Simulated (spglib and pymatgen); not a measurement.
Nd$_{3}$Ni$_{2}$Sn$_{7}$ structure problem

This cell was written in a non-standard basis with a shifted origin.

```cif
data_Nd3Ni2Sn7
_chemical_formula_sum 'Nd3 Ni2 Sn7'
_space_group_name_H-M_alt 'P 1'
_space_group_IT_number 1
_cell_length_a 4.68728
_cell_length_b 6.57956
_cell_length_c 13.93779
_cell_angle_alpha 83.120
_cell_angle_beta 80.320
_cell_angle_gamma 44.569
loop_
_space_group_symop_operation_xyz
  'x, y, z'
loop_
_atom_site_label
_atom_site_type_symbol
_atom_site_fract_x
_atom_site_fract_y
_atom_site_fract_z
_atom_site_occupancy
Nd1 Nd 0.46161 0.30421 0.75842 1
Nd2 Nd 0.64666 0.80421 0.38832 1
Nd3 Nd 0.83171 0.30421 0.01822 1
Ni1 Ni 0.77516 0.80421 0.13132 1
Ni2 Ni 0.51816 0.80421 0.64532 1
Sn1 Sn 0.86595 0.80421 0.94974 1
Sn2 Sn 0.23607 0.30421 0.20950 1
Sn3 Sn 0.64666 0.30421 0.38832 1
Sn4 Sn 0.05699 0.80421 0.56766 1
Sn5 Sn 0.23633 0.80421 0.20898 1
Sn6 Sn 0.42737 0.80421 0.82690 1
Sn7 Sn 0.05725 0.30421 0.56714 1
```

Find the space group, the conventional cell and the occupied Wyckoff positions.

Orthorhombic, point group mmm, Pearson symbol oS24; the primitive cell holds 12 atoms. Sites, in one of the equivalent choices of origin:

Space group Cmmm (No. 65); a = 4.6873 Å, b = 27.4787 Å, c = 4.6174 Å, α = 90.00°, β = 90.00°, γ = 90.00°

```json
[
 {"atom": "Nd", "site": "2c", "symmetry": "mmm", "x": "0.0000", "y": "0.5000", "z": "0.5000"},
 {"atom": "Nd", "site": "4i", "symmetry": "m2m", "x": "0.0000", "y": "0.1851", "z": "0.0000"},
 {"atom": "Ni", "site": "4j", "symmetry": "m2m", "x": "0.5000", "y": "0.1285", "z": "0.5000"},
 {"atom": "Sn", "site": "2a", "symmetry": "mmm", "x": "0.0000", "y": "0.0000", "z": "0.0000"},
 {"atom": "Sn", "site": "4i", "symmetry": "m2m", "x": "0.0000", "y": "0.4106", "z": "0.0000"},
 {"atom": "Sn", "site": "4j", "symmetry": "m2m", "x": "0.5000", "y": "0.4103", "z": "0.5000"},
 {"atom": "Sn", "site": "4j", "symmetry": "m2m", "x": "0.5000", "y": "0.2193", "z": "0.5000"}
]
```

Coordinates from mp-1101908 of the Materials Project (computed, not measured). By spglib and pymatgen, symprec 0.01 Å.
